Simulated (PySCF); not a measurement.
Ligand exchange on a metal centre used in film growth or etching (Zr Cl-OH). Isolated molecules, 0 K electronic values unless said otherwise. One relaxed conformer stands for each flexible species; it need not be the lowest.

Computed with B3LYP-D3(BJ)/def2-TZVP // PBE-D3(BJ)/def2-SVP (PySCF). B3LYP has the VWN-RPA correlation part, as in Gaussian. 

```
species                                    LUMO (eV)  mean distance from the central atom to its bonded neighbours (Å)  HOMO (eV)
-----------------------------------------  ---------  ----------------------------------------------------------------  ---------
0 of 4 Cl replaced by OH ([Zr(Cl)4])           -2.98                                                             2.334      -9.43
1 of 4 Cl replaced by OH ([Zr(Cl)3(OH)])       -2.28                                                               ___        ___
2 of 4 Cl replaced by OH ([Zr(Cl)2(OH)2])      -1.59                                                             2.141      -8.64
3 of 4 Cl replaced by OH ([Zr(Cl)(OH)3])       -0.54                                                             2.041        ___
4 of 4 Cl replaced by OH                       -0.29                                                             1.939      -8.17
```

**Question.** Some entries are withheld; supply them.

**Answer.** 
- 1 of 4 Cl replaced by OH ([Zr(Cl)3(OH)]), mean distance from the central atom to its bonded neighbours (Å): 2.238
- 1 of 4 Cl replaced by OH ([Zr(Cl)3(OH)]), HOMO (eV): -9.02
- 3 of 4 Cl replaced by OH ([Zr(Cl)(OH)3]), HOMO (eV): -8.27
